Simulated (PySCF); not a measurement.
Gas-phase reaction: 2 AlClF + 2 AlH3 + 3 Cl2 → 4 AlHCl2 + 2 HF

Energies from PySCF, thermal terms from the rigid-rotor harmonic-oscillator model, ideal gas at 1 bar. † marks an energy on the PBE0/def2-TZVP geometry and frequencies; other levels use their own. MP2 and CCSD(T) freeze the core. 6-31G* has spherical d functions here. Open shells (unrestricted): AlClF (multiplicity 2); the rest are closed-shell singlets. AlH3, AlHCl2: computed as isolated molecules; such fragments, hydroxides, amides, oligomers or adducts are transient or little studied in the gas. MP2 isn't extrapolated to the basis-set limit; its ΔH°(298 K) is -1481.2 kJ in def2-SVP and -1438.1 kJ in def2-TZVPP. CCSD(T) isn't extrapolated to the basis-set limit; its ΔH°(298 K) is -1430.8 kJ in def2-SVP and -1391.3 kJ in def2-TZVPP. The harmonic model lacks anharmonicity and excited electronic states, which grow with temperature; levels with a mode under 35 cm⁻¹ are left out.

| level | ΔE electronic, kJ | ΔH°(298 K), kJ | ΔS°(298 K), J/K | ΔG°(800 K), kJ |
|---|---|---|---|---|
| CCSD(T)/def2-SVP† | -1458 | -1431 | -148 | -1317 |
| HF/6-31G* | -1369 | -1341 | -150 | -1226 |
| MP2/def2-TZVPP† | -1466 | -1438 | -148 | -1324 |
| PBE/def2-TZVP† | -1300 | -1273 | -148 | -1159 |
| PBE0/def2-QZVP† | -1367 | -1339 | -148 | -1225 |
| ωB97X-V/def2-TZVP† | -1398 | -1370 | -148 | -1256 |
ΔH° is lowest at MP2/def2-TZVPP† and highest at PBE/def2-TZVP†. No reference value is set beside these.
